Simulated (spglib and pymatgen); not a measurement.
```
EuSeO4
1.0
    2.95327    -4.51581     0.00000
    2.95327     4.51581     0.00000
    0.00000     0.00000     7.99607
Eu Se O
2 2 8
Direct
  0.00000   0.00000   0.00000
  0.00000   0.00000   0.50000
  0.63705   0.36295   0.25000
  0.36295   0.63705   0.75000
  0.23030   0.28916   0.75000
  0.76970   0.71084   0.25000
  0.28916   0.23030   0.25000
  0.71084   0.76970   0.75000
  0.73742   0.26258   0.07292
  0.26258   0.73742   0.92708
  0.26258   0.73742   0.57292
  0.73742   0.26258   0.42708
```

Task: Find the space group, the conventional cell and the occupied Wyckoff positions.

Result: Orthorhombic, point group mmm, Pearson symbol oS24; the primitive cell holds 12 atoms. Sites, in one of the equivalent choices of origin:

Space group Cmcm (No. 63); a = 5.9065 Å, b = 9.0316 Å, c = 7.9961 Å, α = 90.00°, β = 90.00°, γ = 90.00°

| atom | site | symmetry | x | y | z |
|---|---|---|---|---|---|
| Eu | 4a | 2/m.. | 0.0000 | 0.0000 | 0.0000 |
| Se | 4c | m2m | 0.0000 | 0.3630 | 0.2500 |
| O | 8g | ..m | 0.2403 | 0.4706 | 0.2500 |
| O | 8f | m.. | 0.0000 | 0.2626 | 0.0729 |

Structure: Materials Project mp-756216, relaxed with DFT. Worked out with spglib and pymatgen to 0.01 Å.
